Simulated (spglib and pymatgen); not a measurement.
A powder of NiAgSe2 is trigonal.

Simulated powder pattern, Cu Kα, λ = 1.54184 Å (kinematic, ideal powder, no thermal factors, no anomalous dispersion; the 18 strongest lines at most, above 1 %, up to 2θ = 90°):

| 2θ (°) | I/Imax (%) |
|---|---|
| 12.79 | 12 |
| 25.75 | 10 |
| 28.63 | 59 |
| 29.61 | 71 |
| 33.24 | 32 |
| 35.75 | 25 |
| 39.05 | 13 |
| 41.81 | 100 |
| 45.25 | 30 |
| 50.10 | 69 |
| 56.85 | 14 |
| 59.28 | 9.5 |
| 65.29 | 17 |
| 67.25 | 23 |
| 70.13 | 12 |
| 81.24 | 7.8 |
| 88.39 | 22 |
| 88.80 | 11 |

What lattice and cell parameters give these lines?

Centring R, a = b = 3.641 Å, c = 20.761 Å, α = β = 90.00°, γ = 120.00°. Lines: 12.79° (0003), 25.75° (0006), 28.63° (1 0 -1 1), 29.61° (0 1 -1 2), 33.24° (1 0 -1 4), 35.75° (0 1 -1 5), 39.05° (0009), 41.81° (1 0 -1 7), 45.25° (0 1 -1 8), 50.10° (1 1 -2 0), 56.85° (0 1 -1 11), 59.28° (2 0 -2 2), 65.29° (1 1 -2 9), 67.25° (0 2 -2 7), 70.13° (0 1 -1 14), 81.24° (1 2 -3 2), 88.39° (2 1 -3 7), 88.80° (1 1 -2 15). The structure behind the pattern has space group R3m, hexagonal axes (No. 160); the lines alone need not fix it.

Structure: Materials Project mp-1018020, relaxed with DFT. By spglib and pymatgen, symprec 0.01 Å.
